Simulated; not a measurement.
**Habitual settings against a tight run: Zr2AlC (P1, 8 atoms in the cell)**

Self-consistent single point.

```yaml
crystal:
  lattice:
    - [3.31940, 0.00000, 0.00000]
    - [-1.65970, 2.87468, 0.00000]
    - [0.00000, 0.00000, 14.58196]
  atoms:
    - { symbol: Zr, position: [0.32216, 0.66763, 0.08898] }
    - { symbol: Zr, position: [0.66282, 0.32438, 0.91269] }
    - { symbol: Zr, position: [0.68409, 0.34975, 0.58740] }
    - { symbol: Zr, position: [0.32660, 0.66119, 0.41308] }
    - { symbol: Al, position: [0.33428, 0.67503, 0.74984] }
    - { symbol: Al, position: [0.66206, 0.31951, 0.25090] }
    - { symbol: C, position: [0.00569, 0.00254, 0.99984] }
    - { symbol: C, position: [0.00230, 0.99997, 0.49726] }
```

Method of the run: LDA (PW92), default PAW files made with PBE (plane waves).

Base settings: basis.ecutwfc = 420 eV; kpoints.mp_grid.grid = 9 9 2; hamiltonian.xc = lda; hamiltonian.pseudopotentials = {kind: paw} (the program's default PAW files); scf.occupations.method = fermi_dirac; scf.occupations.width = 0.1 eV.

Tight run (finer mesh or higher cutoff; not a proven limit): basis.ecutwfc: 420 eV → 590 eV; kpoints.mp_grid.grid: 9 9 2 → 13 13 3; scf.convergence.dr2_threshold: default (1e-07 eV) → 1e-09 eV. It gave Fermi level (on the code's own zero) 11.36 eV; pressure -6.73 GPa; largest force (vector length) 0.932 eV/Å.

Quick runs, as changes from the base:
- A: the base itself
- B: kpoints.mp_grid.grid: 9 9 2 → 4 4 4; scf.occupations.method: fermi_dirac → gaussian; scf.occupations.width: 0.1 eV → 0.2 eV
- C: basis.ecutwfc: 420 eV → 210 eV; kpoints.mp_grid.grid: 9 9 2 → 2 2 2
- D: basis.ecutwfc: 420 eV → 250 eV; kpoints.mp_grid.grid: 9 9 2 → 1 1 1; scf.occupations.method: fermi_dirac → gaussian; scf.occupations.width: 0.1 eV → 0.136 eV
- E: basis.ecutwfc: 420 eV → 250 eV; kpoints.mp_grid.grid: 9 9 2 → 6 6 6; scf.occupations.method: fermi_dirac → methfessel_paxton; scf.occupations.width: 0.1 eV → 0.272 eV
- F: basis.ecutwfc: 420 eV → 335 eV; kpoints.mp_grid.grid: 9 9 2 → 2 2 2; scf.occupations.method: fermi_dirac → gaussian; scf.occupations.width: 0.1 eV → 0.136 eV; scf.convergence.dr2_threshold: default (1e-07 eV) → 0.001 eV

Energies are extrapolated to zero smearing width, which holds to low order in the width alone.

The count of work is k-points × plane waves × bands × iterations; it is no time. 

Pressures in the table are the program's without its Pulay estimate, at a fixed set of plane waves; the tight run's value above holds the estimate.

The starting cell comes from a database of computed structures (which also holds hypothetical and non-ambient phases and stackings), without a prior relaxation at this level. Its atoms were displaced at random from the sites of space group no. 194. In the base run, with a pressure of about -7 GPa the cell is away from its equilibrium volume at this level.

| run | energy less tight (meV/atom) | pressure less tight (GPa) | largest miss in a force vector (eV/Å) | count of work / tight |
|---|---|---|---|---|
| A | 2.0 | -0.12 | 0.026 | 0.15 |
| B | 22.9 | -0.29 | 0.037 | 0.067 |
| C | 494.2 | -33.93 | 0.363 | 0.0056 |
| D | 504.9 | -2.14 | 6.591 | 0.0017 |
| E | 269.1 | -11.37 | 0.085 | 0.11 |
| F | -340.5 | -3.94 | 0.135 | 0.0086 |

Among the runs at the tight run's level, the energy misses run from 2.0 to 504.9 meV/atom.

Keys are those of the program.
